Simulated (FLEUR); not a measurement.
# Anisotropy, exchange couplings, spiral energies and Dzyaloshinskii–Moriya interaction of 1 ML Fe on Os(0001), fcc site, 1 substrate layers with FLEUR

One state of 1 ML Fe on Os(0001), fcc site, 1 substrate layers is converged without symmetry. Force theorems then give its anisotropy, exchange couplings, spiral energies and Dzyaloshinskii–Moriya interaction.

Program: FLEUR MaX-R8.1. Level of theory: LDA (VWN); all-electron FLAPW film, Dirac cores, scalar-relativistic bands. Results are calculated unless marked as measured.

## 1. Starting point

The cell holds 2 atoms: 1 Os and 1 Fe. Its edges and angles: a = 2.734 Å, b = 2.734 Å, c = 16.100 Å, α = 90.0°, β = 90.0°, γ = 120.0°. Pseudomorphic film on a typed substrate lattice, hard-sphere layer spacings, unrelaxed. Vacuum lies along c.

## 2. Reference state

The force theorems are single passes in this state's potential, so it has to be converged first.

No symmetry is used, so that later steps may turn the spins freely; k and −k are joined. FLEUR takes the sheet as a true film: the images along c are dropped, heights are typed in bohr, and the vacuum on both sides is semi-infinite. inpgen writes inp.xml from crystal.txt; cutoffs, mixing, functional, smearing and local orbitals are then set in the file. The k list scf (kpts.xml, not shown) is a Γ-centred 14×14×1 mesh; where the ranks do not divide the number of points, some are split in two of half the weight.

inp.xml reads:

```
<?xml version="1.0" encoding="UTF-8" standalone="no"?>
<fleurInput fleurInputVersion="0.39">
   <comment>
      FeOs
   </comment>
   <calculationSetup>
      <cutoffs Kmax="4.32" Gmax="13.0" GmaxXC="13.0" numbands="0"/>
      <scfLoop itmax="120" minDistance="0.00002" maxIterBroyd="15" imix="Anderson" alpha="0.03" precondParam="0.0" spinf="2.0" sdNocoIR="T"/>
      <coreElectrons ctail="F" frcor="F" kcrel="0" coretail_lmax="0"/>
      <xcFunctional name="vwn" relativisticCorrections="F"/>
      <magnetism jspins="2" l_noco="F" l_ss="F">
         <qss>0.0 0.0 0.0</qss>
         <mtNocoParams l_mperp="F" l_mtNocoPot="F" l_relaxSQA="F" mag_mixing_scheme="0" mix_RelaxWeightOffD="1.0" l_constrained="F" mix_constr="1.0"/>
         <sourceFreeMag l_sourceFree="F" l_scaleMag="F" mag_scale="1.0"/>
      </magnetism>
      <soc l_soc="F" theta="0.0" phi="0.0" spav="F"/>
      <expertModes spex="0" secvar="F"/>
      <geometryOptimization l_f="F" forcealpha="1.0" forcemix="BFGS" epsdisp="0.00001" epsforce="0.00001"/>
      <ldaU l_linMix="F" mixParam="0.05" spinf="1.0"/>
   </calculationSetup>
   <cell>
      <bzIntegration valenceElectrons="30.0" mode="hist" fermiSmearingEnergy="0.00293995">
         <kPointListSelection listName="scf"/>
         <xi:include xmlns:xi="http://www.w3.org/2001/XInclude" href="kpts.xml"> </xi:include>
      </bzIntegration>
      <xi:include xmlns:xi="http://www.w3.org/2001/XInclude" href="sym.xml"> </xi:include>
      <filmLattice scale="1.0" dVac="9.49" dTilda="11.99">
         <bravaisMatrixFilm>
            <row-1>    5.1667001356448914     0.0000000143052268</row-1>
            <row-2>   -2.5833500802096001     4.4744935640505812</row-2>
         </bravaisMatrixFilm>
         <vacuumEnergyParameters vacuum="1" spinUp="-.25" spinDown="-.25"/>
         <vacuumEnergyParameters vacuum="2" spinUp="-.25" spinDown="-.25"/>
      </filmLattice>
   </cell>
   <atomSpecies>
      <species name="Osmium (Os)" element="Os" atomicNumber="76">
         <mtSphere radius="2.36" gridPoints="781" logIncrement="0.017"/>
         <atomicCutoffs lmax="8" lnonsphr="6"/>
         <electronConfig flipSpins="F">
            <coreConfig>(1s1/2) (2s1/2) (2p1/2) (2p3/2) (3s1/2) (3p1/2) (3p3/2) (4s1/2) (3d3/2) (3d5/2) (4p1/2) (4p3/2) (5s1/2) (4d3/2) (4d5/2) (4f5/2) (4f7/2)</coreConfig>
            <valenceConfig>(5p1/2) (5p3/2) (6s1/2) (5d3/2) (5d5/2)</valenceConfig>
            <stateOccupation state="(5d3/2)" spinUp="1.200000" spinDown="1.200000"/>
            <stateOccupation state="(5d5/2)" spinUp="1.800000" spinDown="1.800000"/>
         </electronConfig>
         <energyParameters s="6" p="6" d="5" f="5"/>
         <lo type="SCLO" l="1" n="5" eDeriv="0"/>
      </species>
      <species name="Iron (Fe) 2.800" element="Fe" atomicNumber="26">
         <mtSphere radius="2.36" gridPoints="781" logIncrement="0.016"/>
         <atomicCutoffs lmax="8" lnonsphr="6"/>
         <electronConfig flipSpins="F">
            <coreConfig>(1s1/2) (2s1/2) (2p1/2) (2p3/2)</coreConfig>
            <valenceConfig>(3s1/2) (3p1/2) (3p3/2) (4s1/2) (3d3/2) (3d5/2)</valenceConfig>
            <stateOccupation state="(3d3/2)" spinUp="1.4" spinDown="1.0"/>
            <stateOccupation state="(3d5/2)" spinUp="3.0" spinDown="0.6"/>
         </electronConfig>
         <energyParameters s="4" p="4" d="3" f="4"/>
         <lo type="SCLO" l="0" n="3" eDeriv="0"/>
         <lo type="SCLO" l="1" n="3" eDeriv="0"/>
      </species>
   </atomSpecies>
   <atomGroups>
      <atomGroup species="Osmium (Os)">
         <filmPos label="                   1">.0000000000 .0000000000 -1.9841285849</filmPos>
         <force calculate="T" relaxXYZ="TTT"/>
         <nocoParams  alpha="0.0" beta="0.0"/>
      </atomGroup>
      <atomGroup species="Iron (Fe) 2.800">
         <filmPos label="                   2">-1.000/3.000 1.000/3.000 1.9841285849</filmPos>
         <force calculate="T" relaxXYZ="TTT"/>
         <nocoParams  alpha="0.0" beta="0.0"/>
      </atomGroup>
   </atomGroups>
   <output dos="F" band="F" slice="F">
      <bandDOS minEnergy="-.5*Htr" maxEnergy="0.5*Htr" sigma="0.015" storeEVData="T"/>
      <plotting iplot="0" polar="F">
         <plot TwoD="T" vec1="  1.0  0.0  0.0" vec2="  0.0  1.0  0.0" vec3="  0.0  0.0  1.0" zero="  0.0  0.0 -0.5" file="plot"/>
      </plotting>
      <moessbauerParams electricFieldGradient="F" isomerShift="F" coreHyperfine="F" valenceHyperfine="F"/>
   </output>
</fleurInput>
```

crystal.txt reads:

```
FeOs
&input film=T cartesian=F /
2.73409996739  0.00000000757  0.00000000000
-1.36704999025  2.36780002446  0.00000000000
0.00000000000  0.00000000000  1.00000000000
1.8897261246
1.0 1.0 1.0

2
76 0.00000000000  0.00000000000  -1.98412858494
26 0.66666666667  0.33333333333  1.98412858494 : 2.800

&kpt div1=14 div2=14 div3=1 gamma=T /
```

On the command line:

```console
OMP_NUM_THREADS=1 inpgen -f crystal.txt -nosym -noco > inpgen.log  # inp.xml is then edited as shown
OMP_NUM_THREADS=1 mpirun -n 4 fleur_MPI > fleur.log
```

What it wrote:

```text
Welcome to FLEUR        (www.flapw.de)
      MaX-Release 8.1          (www.max-centre.eu)

 ========== k-point set info ==========
 Selected k-point list: scf
 k-point list type: mesh
 0 x 0 x 0
 Number of k points: 100

 ------------Calculation Setup---------------------------
 Number of MPI-tasks      :            4
 Number of PE/node        :            4
 Number of OMP-threads    :            1
 k-points in parallel     :            4
 pe's per k-point         :            1
 No of k-point loops      :           25
 Eigenvalue solver        :       lapack
 Number of basis functions:          401
 Approximate size of matrices (H+S) per k-point:         0.005 GB
 --------------------------------------------------------
 Iteration:     1   Distance:      14.33280041 me/bohr^3
 Iteration:     2   Distance:      14.45189597 me/bohr^3
 Iteration:     3   Distance:      13.69214859 me/bohr^3
 Iteration:     4   Distance:       7.70596510 me/bohr^3
 Iteration:     5   Distance:       7.39149606 me/bohr^3
 Iteration:     6   Distance:       5.07043916 me/bohr^3
 Iteration:     7   Distance:       3.26255100 me/bohr^3
 Iteration:     8   Distance:       2.84915654 me/bohr^3
 Iteration:     9   Distance:       1.76996708 me/bohr^3
 Iteration:    10   Distance:       1.09511680 me/bohr^3
[... 21 iterations left out ...]
 Iteration:    32   Distance:       0.00055673 me/bohr^3
 Iteration:    33   Distance:       0.00034869 me/bohr^3
 Iteration:    34   Distance:       0.00012397 me/bohr^3
 Iteration:    35   Distance:       0.00010467 me/bohr^3
 Iteration:    36   Distance:       0.00011177 me/bohr^3
 Iteration:    37   Distance:       0.00009152 me/bohr^3
 Iteration:    38   Distance:       0.00003868 me/bohr^3
 Iteration:    39   Distance:       0.00002444 me/bohr^3
 Iteration:    40   Distance:       0.00003253 me/bohr^3
 Iteration:    41   Distance:       0.00000649 me/bohr^3

 ********************************************************************
 Run finished successfully
 Stop message:
   all done
 ********************************************************************

--- out.xml (last complete iteration) ---
<iteration numberForCurrentRun="   41" overallNumber="   41">
         [... left out ...]
         <bandgap value="0.0000000606" units="eV"/>
         <sumValenceSingleParticleEnergies value="-34.6707760273" units="Htr"/>
         <FermiEnergy value="-0.1777161173" units="Htr"/>
         <valenceDensity>
            <mtCharges spin="1">
               <mtCharge atomType="1" total="5.7252442" s="0.2031521" p="3.0936392" d="2.4062616" f="0.0176818"/>
               <mtCharge atomType="2" total="8.6491646" s="1.1906572" p="3.1494117" d="4.2953009" f="0.0105480"/>
            </mtCharges>
            <mtCharges spin="2">
               <mtCharge atomType="1" total="5.9623844" s="0.2117555" p="3.0950059" d="2.6344876" f="0.0168633"/>
               <mtCharge atomType="2" total="6.1767622" s="1.1901103" p="3.1479064" d="1.8249135" f="0.0105867"/>
            </mtCharges>
            <spinDependentCharge spin="1" total="16.1214075" interstitial="1.6061855" mtSpheres="14.3744088" vacuum1="0.0537996" vacuum2="0.0870136"/>
            <spinDependentCharge spin="2" total="13.8785928" interstitial="1.6191247" mtSpheres="12.1391467" vacuum1="0.0461331" vacuum2="0.0741883"/>
            <totalCharge value="30.0000003021"/>
         </valenceDensity>
         [... left out ...]
         <allElectronCharges>
            <spinDependentCharge spin="1" total="52.1214075" interstitial="1.6090655" mtSpheres="50.3715289" vacuum1="0.0537996" vacuum2="0.0870136"/>
            <spinDependentCharge spin="2" total="49.8785928" interstitial="1.6220170" mtSpheres="48.1362544" vacuum1="0.0461331" vacuum2="0.0741883"/>
            <totalCharge value="102.0000003143"/>
         </allElectronCharges>
         <magneticMomentsInMTSpheres units="muBohr">
            <globalMagMoment atomType="1" vec="0.00000   0.00000  -0.23713"/>
            <localMagMoment atomType="1" vec="0.00000   0.00000  -0.23713"/>
            <globalMagMoment atomType="2" vec="0.00000   0.00000   2.47240"/>
            <localMagMoment atomType="2" vec="0.00000   0.00000   2.47240"/>
         </magneticMomentsInMTSpheres>
         <moessbauerParams unitsHFF="kG" unitsIS="e/bohr^3" unitsEFG="Htr/bohr^2">
         </moessbauerParams>
         <totalEnergy value="   -18542.6639017022" units="Htr">
            <sumOfEigenvalues value="   -11382.2893174827">
               <coreElectrons value="-11347.6185414555"/>
               <valenceElectrons value="-34.6707760273"/>
            </sumOfEigenvalues>
            <densityCoulombPotentialIntegral value="-31763.2394917638"/>
            <densityEffectivePotentialIntegral value="-32273.8417951021"/>
            <chargeDenXCDenIntegral value="-384.8041743809"/>
            <FockExchangeEnergyValence value="0.0000000000"/>
            <FockExchangeEnergyCore value="0.0000000000"/>
            <atomTypeDependentContributions atomType="1">
               <electronNucleiInteractionDifferentMTs value="21618.0778105862"/>
               <MadelungTerm value="-27.5067271201"/>
            </atomTypeDependentContributions>
            <atomTypeDependentContributions atomType="2">
               <electronNucleiInteractionDifferentMTs value="1517.9190672034"/>
               <MadelungTerm value="-4.2888541489"/>
            </atomTypeDependentContributions>
            <tkbTimesEntropy value="0.0030057349"/>
            <freeEnergy value="-18542.6669074371"/>
            <extrapolationTo0K value="-18542.6654045696"/>
         </totalEnergy>
         <densityConvergence units="me/bohr^3">
            <chargeDensity spin="1" distance="0.0000035554"/>
            <chargeDensity spin="2" distance="0.0000038118"/>
            <overallChargeDensity distance="0.0000035001"/>
            <spinDensity distance="0.0000064877"/>
         </densityConvergence>
      </iteration>
```

Run time: 3 min. Hardware: 4 MPI ranks of Intel Xeon Platinum 8488C (Sapphire Rapids), shared host; peak memory 0.84 GiB.

This step gave:

```
free energy                                                       : -504571.6712 eV
program's band gap on this mesh (in a metal only a level spacing) : 6.06e-8 eV
magnetization                                                     : 2.243 μB
final state                                                       : ferromagnetic, with opposed induced moments
largest moment                                                    : 2.472 μB
```

After 41 cycles the largest moment stands at 2.47 μB.

## 3. Anisotropy by the force theorem, rung 1

Anisotropy is a small difference, so it is taken from sums over occupied states at a frozen potential, where most errors cancel.

One pass with spin–orbit coupling for each direction, from the saved density. The k list mae (kpts.xml, not shown) is a Γ-centred 11×11×1 mesh.

Edit inp.xml of step 2 so:

```diff
@@ -6,4 +6,4 @@
    <calculationSetup>
-      <cutoffs Kmax="4.32" Gmax="13.0" GmaxXC="13.0" numbands="0"/>
-      <scfLoop itmax="120" minDistance="0.00002" maxIterBroyd="15" imix="Anderson" alpha="0.03" precondParam="0.0" spinf="2.0" sdNocoIR="T"/>
+      <cutoffs Kmax="4.32" Gmax="13.0" GmaxXC="13.0" numbands="78"/>
+      <scfLoop itmax="1" minDistance="0.00002" maxIterBroyd="15" imix="Anderson" alpha="0.03" precondParam="0.0" spinf="2.0" sdNocoIR="T"/>
       <coreElectrons ctail="F" frcor="F" kcrel="0" coretail_lmax="0"/>
@@ -15,3 +15,3 @@
       </magnetism>
-      <soc l_soc="F" theta="0.0" phi="0.0" spav="F"/>
+      <soc l_soc="T" theta="0.0" phi="0.0" spav="F"/>
       <expertModes spex="0" secvar="F"/>
@@ -22,3 +22,3 @@
       <bzIntegration valenceElectrons="30.0" mode="hist" fermiSmearingEnergy="0.00293995">
-         <kPointListSelection listName="scf"/>
+         <kPointListSelection listName="mae"/>
          <xi:include xmlns:xi="http://www.w3.org/2001/XInclude" href="kpts.xml"> </xi:include>
@@ -81,2 +81,5 @@
    </output>
+   <forceTheorem>
+      <MAE theta="0.0 1.5707963 1.5707963 0.5235988 1.0471976" phi="0.0 0.0 1.5707963 0.0 0.0"/>
+   </forceTheorem>
 </fleurInput>
```

On the command line:

```console
OMP_NUM_THREADS=1 mpirun -n 4 fleur_MPI -warn_only > fleur.log
```

What it wrote:

```text
[banner, memory and clock lines left out]
Welcome to FLEUR        (www.flapw.de)
      MaX-Release 8.1          (www.max-centre.eu)

 ========== k-point set info ==========
 Selected k-point list: mae
 k-point list type: mesh
 0 x 0 x 0
 Number of k points: 124

 [... set-up left out ...]
 ********************************************************************
 Run finished successfully
 Stop message:
   Forcetheorem MAE
 ********************************************************************

--- out.xml (force theorem) ---
<Forcetheorem_MAE Angles="5" units="Htr">
            <Angle theta="0.0000000" phi="0.0000000" ev-sum="-34.712548685"/>
            <Angle theta="1.5707963" phi="0.0000000" ev-sum="-34.712837708"/>
            <Angle theta="1.5707963" phi="1.5707963" ev-sum="-34.712837080"/>
            <Angle theta="0.5235988" phi="0.0000000" ev-sum="-34.712617744"/>
            <Angle theta="1.0471976" phi="0.0000000" ev-sum="-34.712762026"/>
         </Forcetheorem_MAE>
```

Run time: 31 s. Hardware: 4 MPI ranks; peak memory 0.65 GiB; 2 min of CPU time.

Anisotropy energies, by row:

```
                      axis      x  y      z  band energy less the first axis' (meV a cell)
                         z      0  0      1                                              0
                         x      1  0      0                                         -7.865
                         y      0  1      0                                         -7.848
30 degrees from z toward x    0.5  0  0.866                                         -1.879
60 degrees from z toward x  0.866  0    0.5                                         -5.805
```

Shape anisotropy is not in these numbers.

## 4. Anisotropy by the force theorem, rung 2

A second rung shows how far the first can be trusted.

The k list mae (kpts.xml, not shown) is a Γ-centred 27×27×1 mesh.

inp.xml is that of step 3.

What it wrote:

```text
[banner, memory and clock lines left out]
Welcome to FLEUR        (www.flapw.de)
      MaX-Release 8.1          (www.max-centre.eu)

 ========== k-point set info ==========
 Selected k-point list: mae
 k-point list type: mesh
 0 x 0 x 0
 Number of k points: 732

 [... set-up left out ...]
 ********************************************************************
 Run finished successfully
 Stop message:
   Forcetheorem MAE
 ********************************************************************

--- out.xml (force theorem) ---
<Forcetheorem_MAE Angles="5" units="Htr">
            <Angle theta="0.0000000" phi="0.0000000" ev-sum="-34.712870004"/>
            <Angle theta="1.5707963" phi="0.0000000" ev-sum="-34.713209045"/>
            <Angle theta="1.5707963" phi="1.5707963" ev-sum="-34.713209581"/>
            <Angle theta="0.5235988" phi="0.0000000" ev-sum="-34.712956097"/>
            <Angle theta="1.0471976" phi="0.0000000" ev-sum="-34.713125749"/>
         </Forcetheorem_MAE>
```

Run time: 2.9 min. Hardware: 4 MPI ranks; peak memory 1.9 GiB.

Anisotropy energies, by row:

```
                      axis      x  y      z  band energy less the first axis' (meV a cell)
                         z      0  0      1                                              0
                         x      1  0      0                                         -9.226
                         y      0  1      0                                          -9.24
30 degrees from z toward x    0.5  0  0.866                                         -2.343
60 degrees from z toward x  0.866  0    0.5                                         -6.959
```

(Part 1 of 3 ends here.)

[Logs and program files are shortened in this print: banners, set-up blocks, solver, clock and traceback lines can be left out without a mark of their own.]

[Logs are printed without paths, hosts, clocks, repeated set-up lines and the standing remarks that a program may print on its own settings, such as how far it seeks lower states.]

[Hosts, paths, dates, database ids (printed as entryN), source tags and the programs' standing remarks are cut or masked in the printed files.]

[Where a cell is said to come from a database of computed structures, the database is the Materials Project.]
